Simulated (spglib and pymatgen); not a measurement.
# HoRe₂: a form to analyse

Given:

```
HoRe2
1.0
    5.39571     0.00000     0.00000
   -2.69786     4.67282     0.00000
    0.00000     0.00000     8.77544
Ho Re
4 8
Direct
  0.33333   0.66667   0.43748
  0.66667   0.33333   0.56252
  0.66667   0.33333   0.93748
  0.33333   0.66667   0.06252
  0.00000   0.00000   0.50000
  0.00000   0.00000   0.00000
  0.82909   0.17091   0.25000
  0.17091   0.82909   0.75000
  0.65818   0.82909   0.75000
  0.34182   0.17091   0.25000
  0.82909   0.65818   0.25000
  0.17091   0.34182   0.75000
```

Problem. What is the symmetry of this crystal? Give space group, standard cell and sites.

Solution. Hexagonal, point group 6/mmm, Pearson symbol hP12; the primitive cell holds 12 atoms. Sites, in one of the equivalent choices of origin:

Space group P6₃/mmc (No. 194); a = 5.3957 Å, b = 5.3957 Å, c = 8.7754 Å, α = 90.00°, β = 90.00°, γ = 120.00°

```csv
atom,site,symmetry,x,y,z
Ho,4f,3m.,0.3333,0.6667,0.0625
Re,2a,-3m.,0.0000,0.0000,0.0000
Re,6h,mm2,0.3418,0.1709,0.2500
```

Coordinates from mp-1102328 of the Materials Project (computed, not measured). Analysis: spglib and pymatgen, 0.01 Å.
